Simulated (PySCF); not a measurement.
Gas-phase reaction: MgCl₂ ⇌ Mg + Cl₂

Energies from PySCF, thermal terms from the rigid-rotor harmonic-oscillator model, ideal gas at 1 bar. Table values come from the NASA 1993 polynomials. † marks an energy on the PBE0/def2-TZVP geometry and frequencies; other levels use their own. MP2 and CCSD(T) freeze the core. All species are closed-shell singlets. B3LYP is the form with VWN-RPA correlation. For Mg the outer core is correlated in a valence basis, which is rough. MP2 isn't extrapolated to the basis-set limit; its ΔH°(298 K) is 586.6 kJ in def2-SVP and 554.0 kJ in def2-TZVPP. CCSD(T) isn't extrapolated to the basis-set limit; its ΔH°(298 K) is 549.3 kJ in def2-SVP and 525.5 kJ in def2-TZVPP. The harmonic model lacks anharmonicity and excited electronic states, which grow with temperature; levels with a mode under 35 cm⁻¹ are left out. Soft modes under 120 cm⁻¹ make the harmonic entropy rough for MgCl₂. The table's entry may be an old estimate for MgCl₂ (not checked at source).

```csv
level,"ΔH°(298 K), kJ",minus table,"ΔG°(1400 K), kJ"
table,539.6,-,410.3
B3LYP/def2-TZVP†,516.0,-23.6,380.3
CCSD(T)/def2-SVP†,549.3,9.7,413.6
HF/def2-TZVP†,550.6,11.0,414.9
MP2/def2-SVP†,586.6,47.0,450.9
MP2/def2-TZVPP†,554.0,14.4,418.3
PBE/def2-TZVP†,500.0,-39.6,364.3
PBE0/def2-SVP†,558.0,18.4,422.3
PBE0/def2-TZVP,523.2,-16.4,387.5
ωB97M-V/def2-TZVP†,522.6,-17.0,386.9
```
